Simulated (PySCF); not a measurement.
Pb(I)(NH2) (H2INPb), SMILES [NH2][Pb][I] (connectivity only; charge and spin as stated), neutral, multiplicity 1. Coordinates come from a PBE-D3(BJ)/def2-SVP optimisation. The def2 effective core potentials stand for the cores of I, Pb; spin–orbit coupling is left out. One conformer was computed; it need not be the lowest.

The numbers are results of PySCF 2.14.0 with PBE-D3(BJ)/def2-SVP, not measurements.

Harmonic wavenumbers (cm⁻¹): 109, 153, 284, 418, 523, 569, 1430, 3444, 3570. Rotational constants (GHz): 6.917, 0.7432, 0.6711; symmetry number 1.

Work out the zero-point energy and the ideal-gas rigid-rotor harmonic-oscillator thermochemistry at 298.15 K and 1 atm.

ZPE = ½ Σ hcν = ½ × 10500 cm⁻¹ = 15.01 kcal/mol. H − E(el) = 18.94 kcal/mol. Entropy in cal/(mol K): translation 43.45, rotation 28.92, vibration 9.46, total 81.83. G − E(el) = -5.46 kcal/mol. Cp = 17.32 cal/(mol K). Modes under 150 cm⁻¹ make the vibrational entropy uncertain.
